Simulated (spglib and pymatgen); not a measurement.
Total pair distribution g(r) of the ideal crystal, all pairs weighted alike, broadened by a Gaussian of σ = 0.08 Å:

```
r (Å) | g(r)
      2.1 |  0.00
      2.2 |  0.01
      2.3 | ## 0.31
      2.4 | ############## 1.91
      2.5 | ############################## 3.98
      2.6 | ####################### 3.00
      2.7 | ##### 0.61
      2.8 | # 0.10
      2.9 | ####### 0.97
      3.0 | ######################### 3.34
      3.1 | ########################## 3.42
      3.2 | ######## 1.06
      3.3 | # 0.09
      3.4 | # 0.17
      3.5 | ###### 0.75
      3.6 | ######## 1.02
      3.7 | ####### 0.88
      3.8 | ### 0.33
      3.9 |  0.04
      4.0 | # 0.14
      4.1 | ##### 0.65
      4.2 | ######## 1.06
      4.3 | ###### 0.79
      4.4 | ##### 0.66
      4.5 | ######## 1.03
      4.6 | ### 0.44
      4.7 | # 0.11
      4.8 | ####### 0.92
      4.9 | ##################### 2.80
      5.0 | ############## 1.91
      5.1 | #### 0.49
      5.2 | ######### 1.22
      5.3 | ################## 2.41
      5.4 | ################## 2.43
      5.5 | ######### 1.14
      5.6 | ###### 0.86
      5.7 | ###### 0.81
      5.8 | ## 0.21
      5.9 |  0.02
      6.0 | # 0.17
```

Problem. Which structure gives this pair distribution?
A. PmCu3, P6₃/mmc (No. 194), a = b = 6.1563 Å, c = 4.2592 Å, α = β = 90.00°, γ = 120.00°
B. CuI, P6₃mc (No. 186), a = b = 4.2437 Å, c = 6.9884 Å, α = β = 90.00°, γ = 120.00°
C. PmSe, Fm-3m (No. 225), a = b = c = 5.9211 Å, α = β = γ = 90.00°
D. Pm3Ga, Pm-3m (No. 221), a = b = c = 4.8042 Å, α = β = γ = 90.00°

Solution. A, PmCu3, P6₃/mmc (No. 194), a = b = 6.1563 Å, c = 4.2592 Å, α = β = 90.00°, γ = 120.00°

Other candidates: Pm3Ga, DFT-relaxed, Materials Project mp-1186501; PmSe, DFT-relaxed, Materials Project mp-1232234; CuI, DFT-relaxed, Materials Project mp-569346.

The structure is the DFT-relaxed one (GGA, GGA+U or r2SCAN) of Materials Project entry mp-863677. Worked out with spglib and pymatgen to 0.01 Å.
